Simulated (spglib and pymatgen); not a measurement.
# TaNbAl₆: one structure

```
TaNbAl6
1.0
    3.83374     0.00000     0.00000
    0.00000     3.83374     0.00000
    0.00000     0.00000     8.53557
Ta Al Nb
1 6 1
Direct
  0.50000   0.50000   0.50000
  0.50000   0.50000   0.00000
  0.00000   0.00000   0.50000
  0.00000   0.50000   0.25110
  0.00000   0.50000   0.74890
  0.50000   0.00000   0.25110
  0.50000   0.00000   0.74890
  0.00000   0.00000   0.00000
```

Question: Give the reciprocal lattice vectors (with 2π) and the volume of the Brillouin zone.

Answer: rows in 1/Å:
```
1.6389  0.0000  0.0000
0.0000  1.6389  0.0000
0.0000  0.0000  0.7361
```

Zone volume 1.977 Å⁻³.

Question: How many irreducible k-points remain of a Γ-centred 12×12×6 mesh, with time reversal?

Answer: 112 of 864.

Structure: Materials Project mp-1217893, relaxed with DFT. Analysis: spglib and pymatgen, 0.01 Å.
